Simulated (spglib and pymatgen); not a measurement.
SrGeH₂O₄: tetragonal, a = 7.4262 Å, b = 7.4262 Å, c = 6.8023 Å, α = 90.00°, β = 90.00°, γ = 90.00°.

**Question.** Give the spacings of the planes (2 2 -1) and (2 0 -1) and the angle between them.

**Answer.** d(2 2 -1) = 2.449 Å, d(2 0 -1) = 3.259 Å, angle between normals 41.3°; both lie in the zone [-1 0 -2].

**Question.** Compute d for (3 2 -2) and (-2 3 -1) and their interplanar angle.

**Answer.** d(3 2 -2) = 1.762 Å, d(-2 3 -1) = 1.971 Å, angle between normals 81.4°; both lie in the zone [4 7 13].

**Question.** Give the spacings of the planes (312) and (233) and the angle between them.

**Answer.** d(312) = 1.932 Å, d(233) = 1.525 Å, angle between normals 30.4°; both lie in the zone [-3 -5 7].

Structure: Materials Project mp-23884, relaxed with DFT. Analysis: spglib and pymatgen, 0.01 Å.
